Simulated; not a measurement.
Unnamed-code run on Bi2Te3 (R-3m, 5 atoms in the cell): self-consistent single point.

Method: HSE06, PAW files made with PBE (plane waves; the unnamed code).

```xyz
5
Lattice="2.1998 1.2700 10.7073 -2.1998 1.2700 10.7073 0.0000 -2.5401 10.7073" Properties=species:S:1:pos:R:3 pbc="T T T"
Bi     0.0000     0.0000    19.3749
Bi     0.0000     0.0000    12.7469
Te     0.0000     0.0000    25.1576
Te     0.0000     0.0000     6.9642
Te     0.0000     0.0000     0.0000
```

Reference input (self-consistent single point, DFT, HSE06, plane waves, PAW files made with PBE): basis.ecutwfc = 30.9 Ry; kpoints.mp_grid.grid = 3 3 3; hamiltonian.xc = hse06; hamiltonian.pseudopotentials = {kind: paw} (the program's default PAW files); scf.occupations.method = gaussian; scf.occupations.width = 0.0037 Ry. This run's input differs from it in these lines:

Input for the unnamed code:
```diff
@@ -13,3 +13,3 @@
 basis:
-  ecutwfc: 30.9 Ry
+  ecutwfc: 24.6 Ry
 kpoints:
```

Log, with long lists cut:

```
   [... inner SCF lines left out ...]
SCF 1 stopped early in 8 iterations: F = -45739.772906 eV  dr2 = 2.38e-6
Functional: x = pbe(κ = 0.804, μ = 0.2195149727645171) + 0.25 (exact − pbe) at short range (hse, ω = 0.20786987370883472 Å⁻¹), c = pbe(β = 0.06672455060314922); HSE06 as pw.x's `hse` composes it (authors' and Libxc's form: `xc: wpbeh`)
Exchange kernel: α = 0.2500, screened, ω = 0.2079 Å⁻¹, Wigner–Seitz truncation, v(0) = 1010.2976 eV·Å³, q-mesh 3×3×3, nearest image of the exchange supercell L = 13.20 Å, pair-density grid 24×24×64, without the augmentation charges, whose exchange [...]
   [... lines left out ...]
hybrid outer 2: dexx = +9.074e-7 eV, tail = 3.64e-8 eV, Δε = 1.52e-3 eV (about 5.17e-5 eV left of the loop's levels), ΔF = 1.79e-2 eV/Å (tail 2.71e-3)
Exchange kernel: α = 0.2500, screened, ω = 0.2079 Å⁻¹, Wigner–Seitz truncation, v(0) = 1010.2976 eV·Å³, q-mesh 3×3×3, nearest image of the exchange supercell L = 13.20 Å, pair-density grid 24×24×64, without the augmentation charges, whose exchange [...]
SCF 4 converged in 2 iterations: F = -45760.178570 eV  dr2 = 2.83e-10
hybrid outer 3: dexx = +8.277e-10 eV, tail = 6.72e-10 eV, Δε = 2.63e-5 eV (about 5.77e-6 eV left of the loop's levels), ΔF = 4.85e-4 eV/Å (tail 4.08e-4)
hybrid SCF converged: 3 outer / 13 inner (+8 warm-up), last move |dexx| = 8.28e-10 eV, tail = 6.72e-10 eV
Stability not checked (fock_operator)
Free energy (F): -45760.178570 eV
Frozen-core exchange: fock
Internal energy: -45760.178570 eV  (E = F + TS)
E sigma→0 (E₀):  -45760.178570 eV
Fermi energy:    8.381177 eV
--- Forces (eV/Å), atoms counted from 1 ---
  atom   1  Bi    -0.00000000     0.00000000    -0.13497121
  atom   2  Bi     0.00000000    -0.00000000     0.13497121
  atom   3  Te    -0.00000000     0.00000001    -0.26126974
  atom   4  Te     0.00000000    -0.00000001     0.26126974
  atom   5  Te    -0.00000000     0.00000000     0.00000000
--- Stress (GPa, compression-positive) ---
        0.013631       0.000000       0.000000
        0.000000       0.013631       0.000000
        0.000000       0.000000      -0.732364
  P = ⅓ Tr σ = -0.2350 GPa (-2.350 kbar)
  The stress holds the Pulay correction. Without it, at fixed plane waves, as pw.x and ABINIT print it: P = -0.5259 GPa
```

The run converged, with 21 iterations in all over 4 SCF loops. Against the reference run the free energy rises by 4.1 meV/atom, the pressure stays at -0.24 GPa, the largest force moves little (0.259 to 0.261 eV/Å) and the gap on the mesh moves little (1.042 to 1.041 eV).

The starting cell comes from a database of computed structures (which also holds hypothetical and non-ambient phases and stackings), without a prior relaxation at this level. Its lattice was rescaled by a random factor within 2.5 % of one. Spin-orbit coupling is off. The unnamed code's pressure includes its estimate of the finite-basis (Pulay) stress. The cutoff lies below the one recommended for these files.

Cost on one core of a shared machine: roughly 40 s.
